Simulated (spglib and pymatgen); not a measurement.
## Ho5SbAu2 structure problem

This cell was written in a non-standard basis with a shifted origin.

```cif
data_Au4Ho10Sb2
_chemical_formula_sum 'Au4 Ho10 Sb2'
_space_group_name_H-M_alt 'P 1'
_space_group_IT_number 1
_cell_length_a 12.92970
_cell_length_b 8.08561
_cell_length_c 8.63035
_cell_angle_alpha 117.933
_cell_angle_beta 41.489
_cell_angle_gamma 90.000
loop_
_space_group_symop_operation_xyz
  'x, y, z'
loop_
_atom_site_label
_atom_site_type_symbol
_atom_site_fract_x
_atom_site_fract_y
_atom_site_fract_z
_atom_site_occupancy
Au1 Au 0.49022 0.30172 0.57630 1
Au2 Au 0.99022 0.02866 0.57630 1
Au3 Au 0.76328 0.75560 0.03018 1
Au4 Au 0.26328 0.02866 0.03018 1
Ho1 Ho 0.82782 0.34216 0.61674 1
Ho2 Ho 0.42568 0.71516 0.98974 1
Ho3 Ho 0.11218 0.34216 0.61674 1
Ho4 Ho 0.92568 0.02866 0.98974 1
Ho5 Ho 0.32782 0.02866 0.61674 1
Ho6 Ho 0.12675 0.52866 0.30324 1
Ho7 Ho 0.61218 0.02866 0.61674 1
Ho8 Ho 0.14132 0.71516 0.98974 1
Ho9 Ho 0.62675 0.52866 0.30324 1
Ho10 Ho 0.64132 0.02866 0.98974 1
Sb1 Sb 0.37675 0.52866 0.30324 1
Sb2 Sb 0.87675 0.52866 0.30324 1
```

Task: Determine the space group and list the independent atoms.

Result: Tetragonal, point group 4/mmm, Pearson symbol tI32; the primitive cell holds 16 atoms. Sites, in one of the equivalent choices of origin:

Space group I4/mcm (No. 140); a = b = 8.0856 Å, c = 12.9297 Å, α = β = γ = 90.00°

```tsv
atom	site	symmetry	x	y	z
Ho	4c	4/m..	0.0000	0.0000	0.0000
Ho	16l	..m	0.3433	0.1567	0.1422
Sb	4a	422	0.0000	0.0000	0.2500
Au	8h	m.2m	0.1365	0.3635	0.0000
```

Structure: Materials Project mp-1181047, relaxed with DFT. By spglib and pymatgen, symprec 0.01 Å.
